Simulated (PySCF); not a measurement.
Gas-phase reaction: SnH₄ + 3 HCl ⇌ SnHCl₃ + 6 H

Energies from PySCF, thermal terms from the rigid-rotor harmonic-oscillator model, ideal gas at 1 bar. † marks an energy on the PBE0/def2-TZVP geometry and frequencies. Open shells (unrestricted): H (multiplicity 2); the rest are closed-shell singlets. Sn: scalar-relativistic def2 core potential, no spin-orbit coupling. SnHCl₃: computed as isolated molecules; such fragments, hydroxides, amides, oligomers or adducts are transient or little studied in the gas.

HF/def2-TZVP† gives ΔH°(298 K) = 780 kJ.

Question: What do ωB97X-V/def2-TZVP†, BLYP/def2-TZVP†, PBE0/def2-QZVP† give?

Answer: ωB97X-V/def2-TZVP†: 1065 kJ; BLYP/def2-TZVP†: 1091 kJ; PBE0/def2-QZVP†: 1046 kJ. For scale, ΔH°(298 K) is 780 kJ at this level, 1074 kJ at ωB97M-V/def2-TZVP†, and runs from 780 to 1325 kJ over the 18 levels computed.
